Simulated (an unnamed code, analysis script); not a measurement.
# CrSBr: non-collinear orders, part 2 of 2

Wanted: the lowest arrangement of moments that fits this cell of CrSBr.

unnamed code; PBE with U = 3.5 eV on Cr d, PAW set soft_2.

So far, largest spin moment in the atom's sphere (μB): step 3 (start: ferro) 2.94.

### 5. Start: collinear ++-- (continued)

Spin moment in the atom's sphere by atom:

| atom | x (μB) | y (μB) | z (μB) | size |
| --- | --- | --- | --- | --- |
| Cr1 | 0.00 | 0.00 | 2.89 | 2.89 |
| Cr2 | 0.00 | 0.00 | 2.89 | 2.89 |
| Cr3 | 0.00 | 0.00 | -2.89 | 2.89 |
| Cr4 | 0.00 | 0.00 | -2.89 | 2.89 |
| S5 | 0.00 | 0.00 | 0.03 | 0.03 |
| S6 | 0.00 | 0.00 | 0.03 | 0.03 |
| S7 | 0.00 | 0.00 | -0.03 | 0.03 |
| S8 | 0.00 | 0.00 | -0.03 | 0.03 |
| Br9 | 0.00 | 0.00 | -0.05 | 0.05 |
| Br10 | 0.00 | 0.00 | -0.05 | 0.05 |
| Br11 | 0.00 | 0.00 | 0.05 | 0.05 |
| Br12 | 0.00 | 0.00 | 0.05 | 0.05 |

### 6. Start: tetrahedral

Contents of input.yaml:

```yaml
crystal:
  lattice:
    - [-3.54045614, -4.75547185, 0.0]
    - [-3.54045614, 4.75547185, 0.0]
    - [0.0, 0.0, -8.39404235]
  atoms:
    - { symbol: Cr, position: [0.25, 0.25, 0.1212566], spin: 2.94, spin_axis: [0.57735, 0.57735, 0.57735] }
    - { symbol: Cr, position: [0.75, 0.75, 0.1212566], spin: 2.94, spin_axis: [0.57735, -0.57735, -0.57735] }
    - { symbol: Cr, position: [0.25, 0.75, 0.8787434], spin: 2.94, spin_axis: [-0.57735, 0.57735, -0.57735] }
    - { symbol: Cr, position: [0.75, 0.25, 0.8787434], spin: 2.94, spin_axis: [-0.57735, -0.57735, 0.57735] }
    - { symbol: S, position: [0.0, 0.5, 0.07049857] }
    - { symbol: S, position: [0.5, 0.0, 0.07049857] }
    - { symbol: S, position: [0.5, 0.5, 0.92950143] }
    - { symbol: S, position: [0.0, 0.0, 0.92950143] }
    - { symbol: Br, position: [0.5, 0.5, 0.33404214] }
    - { symbol: Br, position: [0.0, 0.0, 0.33404214] }
    - { symbol: Br, position: [0.0, 0.5, 0.66595786] }
    - { symbol: Br, position: [0.5, 0.0, 0.66595786] }
kpoints:
  mp_grid: { grid: [4, 4, 3] }
hamiltonian:
  xc: pbe
  hubbard: { sites: [{ species: Cr, l: d, u_eff: 3.5 }] }
scf:
  occupations: { method: fermi_dirac, width: 0.05 }
  max_iter: 120
  convergence: { dr2_threshold: 1.0e-08 }
  lower_state_search: "off"
basis:
  ecutwfc: 420.0
magnetization:
  noncollinear: true
```

On the command line:

```bash
dft run input.yaml --threads 2 --pin off --max-ram 4096MiB --backend cpu --events-out ev --progress --plain --runs-dir out
```

It took 27 min on 2 threads of Arm Neoverse V2, shared host; peak memory 2.5 GiB.

The run was cut off at the time left to it in the session, and no result is taken from it.

### 7. Start: collinear +-+-

input.yaml, the sections that differ from step 6:

```yaml
crystal:
  lattice:
    - [-3.54045614, -4.75547185, 0.0]
    - [-3.54045614, 4.75547185, 0.0]
    - [0.0, 0.0, -8.39404235]
  atoms:
    - { symbol: Cr, position: [0.25, 0.25, 0.1212566], spin: 2.94, spin_axis: [0.0, 0.0, 1.0] }
    - { symbol: Cr, position: [0.75, 0.75, 0.1212566], spin: 2.94, spin_axis: [0.0, 0.0, -1.0] }
    - { symbol: Cr, position: [0.25, 0.75, 0.8787434], spin: 2.94, spin_axis: [0.0, 0.0, 1.0] }
    - { symbol: Cr, position: [0.75, 0.25, 0.8787434], spin: 2.94, spin_axis: [0.0, 0.0, -1.0] }
    - { symbol: S, position: [0.0, 0.5, 0.07049857] }
    - { symbol: S, position: [0.5, 0.0, 0.07049857] }
    - { symbol: S, position: [0.5, 0.5, 0.92950143] }
    - { symbol: S, position: [0.0, 0.0, 0.92950143] }
    - { symbol: Br, position: [0.5, 0.5, 0.33404214] }
    - { symbol: Br, position: [0.0, 0.0, 0.33404214] }
    - { symbol: Br, position: [0.0, 0.5, 0.66595786] }
    - { symbol: Br, position: [0.5, 0.0, 0.66595786] }
# kpoints, hamiltonian, scf, basis, magnetization: as in step 6
```

Elapsed: 2 min, on 2 threads; peak memory 2 GiB.

It ends antiferromagnetic; the largest site carries 2.89 μB.

### 8. Start: random 2

input.yaml, the sections that differ from step 7:

```yaml
crystal:
  lattice:
    - [-3.54045614, -4.75547185, 0.0]
    - [-3.54045614, 4.75547185, 0.0]
    - [0.0, 0.0, -8.39404235]
  atoms:
    - { symbol: Cr, position: [0.25, 0.25, 0.1212566], spin: 2.94, spin_axis: [-0.253763, 0.192499, -0.947918] }
    - { symbol: Cr, position: [0.75, 0.75, 0.1212566], spin: 2.94, spin_axis: [0.369296, -0.079399, 0.925914] }
    - { symbol: Cr, position: [0.25, 0.75, 0.8787434], spin: 2.94, spin_axis: [0.932741, 0.257437, -0.252431] }
    - { symbol: Cr, position: [0.75, 0.25, 0.8787434], spin: 2.94, spin_axis: [-0.884119, -0.461405, -0.073747] }
    - { symbol: S, position: [0.0, 0.5, 0.07049857] }
    - { symbol: S, position: [0.5, 0.0, 0.07049857] }
    - { symbol: S, position: [0.5, 0.5, 0.92950143] }
    - { symbol: S, position: [0.0, 0.0, 0.92950143] }
    - { symbol: Br, position: [0.5, 0.5, 0.33404214] }
    - { symbol: Br, position: [0.0, 0.0, 0.33404214] }
    - { symbol: Br, position: [0.0, 0.5, 0.66595786] }
    - { symbol: Br, position: [0.5, 0.0, 0.66595786] }
# kpoints, hamiltonian, scf, basis, magnetization: as in step 7
```

Elapsed: 27 min, on 2 threads; peak memory 3.2 GiB.

The run was cut off at the time left to it in the session, and no result is taken from it.

### 9. Ranking

The last two columns average e·e over the pairs of the two nearest shells of magnetic atoms: 1 is parallel, −1 opposed.

The states reached:

| start | final state | energy (meV/magnetic atom) | net moment (μB/cell) | mean moment (μB) | least moment (μB) | typed angles to the first (deg) | final angles to the first (deg) | triple product of the first three | mean cosine, nearest magnetic neighbours | second shell |
| --- | --- | --- | --- | --- | --- | --- | --- | --- | --- | --- |
| ferro | ferromagnetic | 0 | 12 | 2.942 | 2.942 | 0 0 0 | 0 0 0 | 0 | 1 | 1 |
| collinear ++-- | antiferromagnetic | 61.08 | 0 | 2.887 | 2.887 | 0 180 180 | 0 180 180 | 0 | -0.33 | 1 |
| collinear +-+- | antiferromagnetic | 69.16 | 0 | 2.89 | 2.89 | 180 0 180 | 180 0 180 | 0 | -0.33 | -1 |

### 10. What came out

```
lowest state found                                    : ferromagnetic
mean cosine between nearest magnetic neighbours there : 1.0
net moment of the lowest state                        : 12 μB a cell
mean moment in the lowest state                       : 2.94 μB
```

What this shows: The lowest state found is ferromagnetic, reached from the start «ferro», 61.1 meV a magnetic atom under the next one (antiferromagnetic). No result came from «random 1», «tetrahedral» and «random 2». Without spin–orbit coupling only the angles between moments count. Under a U each start can settle in its own orbital filling, which enters the ranking. Only the listed patterns were tried. The 6 spinor runs took 89 min of wall time, added up. Computed site moments are spin alone, inside a sphere; measured ones hold the orbital part and are lowered by fluctuations.

Computed beside measured:

| quantity | measured | PBE with U = 3.5 eV on Cr d, PAW set soft_2 |
| --- | --- | --- |
| moment (Cr) (μB) | 3.09 | 2.94 (-4.8 %) |

Measured values from arxiv:2203.11785 (2022).

How well it matches: The moment is off by -4.8 %. No cell relaxation is part of this session.

[Logs and program files are shortened in this print: banners, set-up blocks, solver, clock and traceback lines can be left out without a mark of their own.]

[Logs are printed without paths, hosts, clocks, repeated set-up lines and the standing remarks that a program may print on its own settings, such as how far it seeks lower states.]

[Hosts, paths, dates, database ids (printed as entryN), source tags and the programs' standing remarks are cut or masked in the printed files.]
